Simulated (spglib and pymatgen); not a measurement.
A powder of MnO is hexagonal.

Simulated powder pattern, Co Kα, λ = 1.79026 Å (kinematic, ideal powder, no thermal factors, no anomalous dispersion; the 18 strongest lines at most, above 1 %, up to 2θ = 90°):

```json
[
 {"2θ (°)": "35.18", "I/Imax (%)": "67"},
 {"2θ (°)": "39.12", "I/Imax (%)": "46"},
 {"2θ (°)": "40.42", "I/Imax (%)": "100"},
 {"2θ (°)": "53.62", "I/Imax (%)": "26"},
 {"2θ (°)": "63.13", "I/Imax (%)": "43"},
 {"2θ (°)": "71.77", "I/Imax (%)": "35"},
 {"2θ (°)": "74.38", "I/Imax (%)": "6.2"},
 {"2θ (°)": "76.83", "I/Imax (%)": "33"},
 {"2θ (°)": "77.69", "I/Imax (%)": "15"},
 {"2θ (°)": "84.07", "I/Imax (%)": "2.3"},
 {"2θ (°)": "87.41", "I/Imax (%)": "6.0"}
]
```

Task: Index the lines and give the lattice centring and cell parameters.

Result: Centring P, a = b = 3.4200 Å, c = 5.3472 Å, α = β = 90.00°, γ = 120.00°. Lines: 35.18° (1 0 -1 0), 39.12° (0002), 40.42° (1 0 -1 1), 53.62° (1 0 -1 2), 63.13° (1 1 -2 0), 71.77° (1 0 -1 3), 74.38° (2 0 -2 0), 76.83° (1 1 -2 2), 77.69° (2 0 -2 1), 84.07° (0004), 87.41° (2 0 -2 2). The structure behind the pattern has space group P6₃mc (No. 186); the lines alone need not fix it.

Coordinates from mp-999539 of the Materials Project (computed, not measured). By spglib and pymatgen, symprec 0.01 Å.
